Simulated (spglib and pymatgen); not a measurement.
```cif
data_Dy8S8Te6
_chemical_formula_sum 'Dy8 Te6 S8'
_space_group_name_H-M_alt 'C2/m'
_space_group_IT_number 12
_space_group_name_Hall '-C 2y'
_cell_length_a 6.72891
_cell_length_b 13.85327
_cell_length_c 6.71722
_cell_angle_alpha 90.000
_cell_angle_beta 103.291
_cell_angle_gamma 90.000
loop_
_atom_site_label
_atom_site_type_symbol
_atom_site_symmetry_multiplicity
_atom_site_Wyckoff_symbol
_atom_site_fract_x
_atom_site_fract_y
_atom_site_fract_z
_atom_site_occupancy
Dy1 Dy 8 j 0.23973 0.33872 0.24452 1
Te1 Te 4 i 0.36785 0.00000 0.13338 1
Te2 Te 2 c 0.50000 0.50000 0.50000 1
S1 S 4 g 0.00000 0.21219 0.00000 1
S2 S 4 h 0.50000 0.21796 0.50000 1
```

Do the factor-group analysis of the Γ-point phonons.

Point group 2/m, 11 atoms in the primitive cell, 33 modes. Γ = 7Ag + 8Bg + 7Au + 11Bu. Acoustic: Au + 2Bu. IR active: 6Au + 9Bu. Raman active: 7Ag + 8Bg. Silent: none. (Labels as in phonopy's character tables, standard setting.)

Can this crystal be polar, piezoelectric or chiral, and how many independent tensor components has it?


- Point group = 2/m
- Centre of inversion = yes
- Chiral (Sohncke) group = no
- Spontaneous polarisation = forbidden
- Dielectric tensor = 4 independent; non-zero ε11, ε22, ε33, ε13
- Piezoelectric tensor = all zero
- Elastic tensor = 13 independent; non-zero C11, C12, C13, C15, C22, C23, C25, C33, C35, C44, C46, C55, C66

(Cartesian frame: b along y, a along x; Voigt indices.)

The structure is the DFT-relaxed one (GGA, GGA+U or r2SCAN) of Materials Project entry mp-1095296. (spglib and pymatgen; tolerance 0.01 Å.)
